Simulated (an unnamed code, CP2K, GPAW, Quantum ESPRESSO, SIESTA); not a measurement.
One structure in several programs: LiCrS2 (P1, 4 atoms in the cell)

Self-consistent single point, at a second geometry (lattice scaled by 0.98). First geometry:

```yaml
crystal:
  lattice:
    - [3.49430, 0.00000, 0.00000]
    - [-1.74715, 3.02615, 0.00000]
    - [0.00000, 0.00000, 5.97138]
  atoms:
    - { symbol: Li, position: [0.99911, 0.01088, 0.49096] }
    - { symbol: Cr, position: [0.97461, 0.98278, 0.99523], spin: 3.0 }
    - { symbol: S, position: [0.68711, 0.35449, 0.78626] }
    - { symbol: S, position: [0.33917, 0.65184, 0.22754] }
```
(The spins are starting values, not results.)

Shared settings, as the unnamed code writes them: kpoints.mp_grid.grid = 6 6 3; scf.occupations.method = fermi_dirac; scf.occupations.width = 0.02 eV. Potentials and cutoffs stand in the table.

| code | model | ΔF from the first geometry (meV/atom) | pressure (GPa) | largest force (eV/Å) | gap on the mesh (eV) | size of the net moment (μB/atom) | cutoff |
|---|---|---|---|---|---|---|---|
| GPAW | PBEsol, GPAW PAW datasets PBEsol (made by gpaw-setup) | 7.8 | 4.39 | 1.487 | 0.412 | 0.75 | 850 eV |
| CP2K | PBEsol, GPW, DZVP-MOLOPT-SR-GTH basis, GTH-PBE potentials (GTH_POTENTIALS) | 6.8 | 4.32 | 1.575 | 0.584 | 0.75 | grid 600 Ry |
| unnamed code | PBEsol, default PAW files made with PBE | 4.0 | 3.68 | 1.431 | – | 0.75 | 420 eV |
| Quantum ESPRESSO | PBEsol, PseudoDojo standard norm-conserving (PBESOL) pseudopotentials | 5.2 | 3.93 | 1.467 | 0.507 | 0.75 | 95 Ry |
| SIESTA | GGA PBEsol, numerical atomic orbitals DZP, PseudoDojo PBEsol standard norm-conserving potentials (rewritten from UPF to PSML) | 6.6 | 4.26 | 1.497 | 0.486 | 0.75 | grid 350 Ry |

Size of the force on each atom (eV/Å): Sizes of forces hide their directions.

```json
[
 {"code": "GPAW", "Li1": "0.153", "Cr2": "1.487", "S3": "1.431", "S4": "0.550"},
 {"code": "CP2K", "Li1": "0.159", "Cr2": "1.575", "S3": "1.450", "S4": "0.586"},
 {"code": "unnamed code", "Li1": "0.149", "Cr2": "1.431", "S3": "1.334", "S4": "0.533"},
 {"code": "Quantum ESPRESSO", "Li1": "0.150", "Cr2": "1.467", "S3": "1.370", "S4": "0.543"},
 {"code": "SIESTA", "Li1": "0.184", "Cr2": "1.497", "S3": "1.458", "S4": "0.565"}
]
```

A dash marks a value that a program does not give, or that is left out as unsure.

No gap is tabulated for the unnamed code: it is not read from that output, or partly filled or unconverged empty levels leave it unsure.

Gaps are read on the mesh.

On the unnamed code's run: with one magnetic atom in the cell only a parallel order is possible.

The spread over the programs that give each value: ΔF from the first geometry within 3.8 meV/atom; pressure within 0.71 GPa; largest force within 0.144 eV/Å; gap on the mesh within 0.172 eV; size of the net moment within 0.00 μB/atom.

CP2K and SIESTA use small atom-centred bases, whose incompleteness enters pressures, forces and empty levels differently from a plane-wave cutoff. The unnamed code's pressure is given at a fixed set of plane waves, as the other plane-wave codes print theirs. In the gap, CP2K (by 0.124) lies more than 0.12 eV from the median of the plane-wave programs. In the force vectors, CP2K (by 0.108) and SIESTA (by 0.114) lie more than 0.08 eV/Å from the median of the plane-wave programs.

The shared mesh is coarse (it stands for a supercell whose shortest vector is 18 Å), so the values are not converged in it.

The starting cell comes from a database of computed structures (which also holds hypothetical and non-ambient phases and stackings), without a prior relaxation at this level. Its atoms were displaced at random from the sites of space group no. 164. For this run, on top of that: lattice scaled by 0.98.

Keys are those of the unnamed code.
